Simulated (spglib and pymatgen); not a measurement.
**KBaPSe₄: one structure**

Space group Pnma (No. 62); a = 12.7145 Å, b = 7.1202 Å, c = 10.3159 Å, α = 90.00°, β = 90.00°, γ = 90.00°

| atom | site | symmetry | x | y | z |
|---|---|---|---|---|---|
| K | 4c | .m. | 0.1304 | 0.2500 | 0.3334 |
| Ba | 4c | .m. | 0.1421 | 0.2500 | 0.8807 |
| P | 4c | .m. | 0.1735 | 0.7500 | 0.1043 |
| Se | 4c | .m. | 0.4238 | 0.2500 | 0.4243 |
| Se | 4c | .m. | 0.0805 | 0.7500 | 0.2868 |
| Se | 8d | 1 | 0.2770 | 0.0014 | 0.1060 |

Q: List the spots of the zero-order Laue zone for the beam along [010].

A: one of each Friedel pair, out to 0.33 1/Å (kinematic intensities, thin crystal, no double diffraction; above 0.5 % of the strongest):

```
hkl     g (1/Å)  d (Å)  I (%)
------  -------  -----  -----
101       0.125  8.011     15
1 0 -1    0.125  8.011     15
200       0.157  6.357     27
202       0.250  4.005    3.3
2 0 -2    0.250  4.005    3.3
301       0.255  3.920    1.9
3 0 -1    0.255  3.920    1.9
103       0.301  3.319    1.8
1 0 -3    0.301  3.319    1.8
302       0.305  3.275    100
3 0 -2    0.305  3.275    100
400       0.315  3.179     17
401       0.329  3.038    7.5
4 0 -1    0.329  3.038    7.5
203       0.331  3.025     40
2 0 -3    0.331  3.025     40
```

Structure: Materials Project mp-18156, relaxed with DFT. By spglib and pymatgen, symprec 0.01 Å.
